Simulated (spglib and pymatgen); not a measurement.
Space group P2₁/c (No. 14); a = 5.215 Å, b = 12.324 Å, c = 6.648 Å, α = 90.00°, β = 113.34°, γ = 90.00°

| atom | site | symmetry | x | y | z |
|---|---|---|---|---|---|
| Tm | 4e | 1 | 0.6392 | 0.4495 | 0.3006 |
| Mo | 4e | 1 | 0.0791 | 0.6437 | 0.1303 |
| O | 4e | 1 | 0.0012 | 0.5687 | 0.3396 |
| O | 4e | 1 | 0.3109 | 0.5643 | 0.0371 |
| O | 4e | 1 | 0.2420 | 0.3468 | 0.0962 |
| O | 4e | 1 | 0.1938 | 0.7793 | 0.2048 |
| F | 4e | 1 | 0.4571 | 0.0973 | 0.0360 |

Problem. Expand the sites to the full conventional cell.

Solution. 28 atoms, in fractional coordinates:

| atom | x | y | z |
|---|---|---|---|
| Tm | 0.3608 | 0.5505 | 0.6994 |
| Tm | 0.3608 | 0.9495 | 0.1994 |
| Tm | 0.6392 | 0.0505 | 0.8006 |
| Tm | 0.6392 | 0.4495 | 0.3006 |
| Mo | 0.0791 | 0.6437 | 0.1303 |
| Mo | 0.0791 | 0.8563 | 0.6303 |
| Mo | 0.9209 | 0.1437 | 0.3697 |
| Mo | 0.9209 | 0.3563 | 0.8697 |
| O | 0.0012 | 0.5687 | 0.3396 |
| O | 0.0012 | 0.9313 | 0.8396 |
| O | 0.9988 | 0.0687 | 0.1604 |
| O | 0.9988 | 0.4313 | 0.6604 |
| O | 0.3109 | 0.5643 | 0.0371 |
| O | 0.3109 | 0.9357 | 0.5371 |
| O | 0.6891 | 0.0643 | 0.4629 |
| O | 0.6891 | 0.4357 | 0.9629 |
| O | 0.2420 | 0.1532 | 0.5962 |
| O | 0.2420 | 0.3468 | 0.0962 |
| O | 0.7580 | 0.6532 | 0.9038 |
| O | 0.7580 | 0.8468 | 0.4038 |
| O | 0.1938 | 0.7207 | 0.7048 |
| O | 0.1938 | 0.7793 | 0.2048 |
| O | 0.8062 | 0.2207 | 0.7952 |
| O | 0.8062 | 0.2793 | 0.2952 |
| F | 0.4571 | 0.0973 | 0.0360 |
| F | 0.4571 | 0.4027 | 0.5360 |
| F | 0.5429 | 0.5973 | 0.4640 |
| F | 0.5429 | 0.9027 | 0.9640 |

The structure is the DFT-relaxed one (GGA, GGA+U or r2SCAN) of Materials Project entry mp-557086. (spglib and pymatgen; tolerance 0.01 Å.)
